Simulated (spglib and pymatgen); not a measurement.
## MnO2: a form to analyse

Space group Pnnm (No. 58); a = 4.331 Å, b = 4.462 Å, c = 2.862 Å, α = 90.00°, β = 90.00°, γ = 90.00°

| atom | site | symmetry | x | y | z |
|---|---|---|---|---|---|
| Mn | 2a | ..2/m | 0.0000 | 0.0000 | 0.0000 |
| O | 4g | ..m | 0.2860 | 0.3230 | 0.0000 |

Q: Which reflections appear in the electron diffraction pattern down [110]?

A: one of each Friedel pair, out to 0.97 1/Å (kinematic intensities, thin crystal, no double diffraction; above 0.5 % of the strongest):

```tsv
hkl	g (1/Å)	d (Å)	I (%)
1 -1 0	0.322	3.108	100
1 -1 1	0.475	2.105	23
1 -1 -1	0.475	2.105	23
2 -2 0	0.644	1.554	53
002	0.699	1.431	70
2 -2 1	0.732	1.366	1.6
2 -2 -1	0.732	1.366	1.6
1 -1 2	0.769	1.300	20
1 -1 -2	0.769	1.300	20
2 -2 2	0.950	1.053	21
2 -2 -2	0.950	1.053	21
3 -3 0	0.965	1.036	21
```

The structure is the DFT-relaxed one (GGA, GGA+U or r2SCAN) of Materials Project entry mp-33009. By spglib and pymatgen, symprec 0.01 Å.
